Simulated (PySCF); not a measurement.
Gas-phase reaction: SiH + C4H8 (isobutene) → CH3SiH2 + C3H4 (allene)

Energies from PySCF (xtb for GFN2), thermal terms from the rigid-rotor harmonic-oscillator model, ideal gas at 1 bar. † marks an energy on the PBE0/def2-TZVP geometry and frequencies; other levels use their own. CCSD(T) freezes the core. Open shells (unrestricted): SiH (multiplicity 2, electronic degeneracy 4), CH3SiH2 (multiplicity 2); the rest are closed-shell singlets. GFN2 has no spin-polarisation term. Spin-orbit splitting is ignored; it lowers the true energy and changes the entropy of SiH. CH3SiH2: computed as isolated molecules; such fragments, hydroxides, amides, oligomers or adducts are transient or little studied in the gas. CCSD(T) isn't extrapolated to the basis-set limit. The harmonic model lacks anharmonicity and excited electronic states, which grow with temperature; levels with a mode under 35 cm⁻¹ are left out. Internal rotation in C4H8 (isobutene), CH3SiH2 is treated as a harmonic vibration of one conformer, which makes the entropy rough.

ΔH° and ΔS° at 298 K: CCSD(T)/def2-SVP† 4 kJ, 22 J/K; GFN2-xTB 4 kJ, 21 J/K; M06-2X/def2-TZVP† -34 kJ, 22 J/K.

Problem. With the heat capacities included, give log10 K (1 bar) at 500, 600, 1000, 2000, 2500 K from CCSD(T)/def2-SVP†, GFN2-xTB, M06-2X/def2-TZVP†.

Solution. 
```csv
T (K),CCSD(T)/def2-SVP†,GFN2-xTB,M06-2X/def2-TZVP†
500,0.8,0.7,4.8
600,0.9,0.8,4.2
1000,1.1,1.1,3.1
2000,1.3,1.3,2.3
2500,1.4,1.3,2.1
```
